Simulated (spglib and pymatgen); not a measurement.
FeP$_{3}$H$_{5}$NO$_{10}$: monoclinic, a = 12.2137 Å, b = 8.5509 Å, c = 9.4656 Å, α = 90.00°, β = 112.30°, γ = 90.00°.

Give the spacings of the planes (3 -2 1) and (1 3 -1) and the angle between them.

d(3 -2 1) = 2.490 Å, d(1 3 -1) = 2.709 Å, angle between normals 122.3°; both lie in the zone [-1 4 11].

Give the spacings of the planes (-1 1 1) and (-2 1 1) and the angle between them.

d(-1 1 1) = 6.100 Å, d(-2 1 1) = 4.839 Å, angle between normals 24.3°; both lie in the zone [0 -1 1].

Compute d for (1 -1 3) and (101) and their interplanar angle.

d(1 -1 3) = 2.486 Å, d(101) = 5.919 Å, angle between normals 23.6°; both lie in the zone [-1 2 1].

Structure: Materials Project mp-696483, relaxed with DFT. Worked out with spglib and pymatgen to 0.01 Å.
